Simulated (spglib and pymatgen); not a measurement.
Na5TlSn3 in P2₁/c

Space group P2₁/c (No. 14); a = 7.259 Å, b = 13.622 Å, c = 11.350 Å, α = γ = 90.00°, β = 105.07°

| atom | site | symmetry | x | y | z |
|---|---|---|---|---|---|
| Na | 4e | 1 | 0.3764 | 0.1090 | 0.0260 |
| Na | 4e | 1 | 0.4434 | 0.1872 | 0.3718 |
| Na | 4e | 1 | 0.3449 | 0.4451 | 0.1607 |
| Na | 4e | 1 | 0.0616 | 0.6888 | 0.0320 |
| Na | 4e | 1 | 0.0417 | 0.5874 | 0.3454 |
| Tl | 4e | 1 | 0.7776 | 0.4775 | 0.1126 |
| Sn | 4e | 1 | 0.6630 | 0.2654 | 0.1723 |
| Sn | 4e | 1 | 0.2648 | 0.9101 | 0.1314 |
| Sn | 4e | 1 | 0.0588 | 0.3313 | 0.2806 |

Question: How many optical modes are there at Γ, of which symmetry, and which show in IR and Raman spectra?

Answer: Point group 2/m, 36 atoms in the primitive cell, 108 modes. Γ = 27Ag + 27Bg + 27Au + 27Bu. Acoustic: Au + 2Bu. IR active: 26Au + 25Bu. Raman active: 27Ag + 27Bg. Silent: none. (Labels as in phonopy's character tables, standard setting.)

Coordinates from mp-31483 of the Materials Project (computed, not measured). (spglib and pymatgen; tolerance 0.01 Å.)
